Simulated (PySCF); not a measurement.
Excitations are Tamm–Dancoff values on a coarser integration grid. The basis has no diffuse functions, so Rydberg states are missing or too high.

C₄H₅NO, SMILES `C=C(O)CC#N` (charge 0, multiplicity 1)

All values below come from TPSSh-D3(BJ)/def2-TZVP // CAM-B3LYP-D3(BJ)/def2-TZVP (PySCF).

| Property | Result |
|---|---|
| HOMO | -6.65 eV |
| dipole moment | 4.42 D |
| LUMO | -0.39 eV |
| HOMO–LUMO gap | 6.26 eV |
| S1 excitation (TDA) | 6.25 eV |
| S1 oscillator strength | 0.010 |
| brightest of the four lowest singlets (TDA) | 6.60 eV |
| T1 excitation (TDA) | 4.39 eV |
| S1–T1 gap (TDA) | 1.86 eV |
| vertical ionisation energy (Delta-SCF) | 9.46 eV |
| total energy | -7768.81 eV |
| cost | very roughly 6 core-minutes |

Bonded distances (Å): C1–C2 1.323, C1–H7 1.078, C1–H8 1.082, C2–O3 1.354, C2–C4 1.501, O3–H9 0.963, C4–C5 1.461, C4–H10 1.092, C4–H11 1.088, C5–N6 1.143. Bond angles (°): C2–C1–H7 120.6, C2–C1–H8 121.6, H7–C1–H8 117.8, C1–C2–O3 125.6, C1–C2–C4 124.0, O3–C2–C4 110.4, C2–O3–H9 110.3, C2–C4–C5 112.6, C2–C4–H10 109.2, C2–C4–H11 110.0, C5–C4–H10 108.2, C5–C4–H11 108.8, H10–C4–H11 108.0, C4–C5–N6 179.0.
Charge 0, spin multiplicity 1.
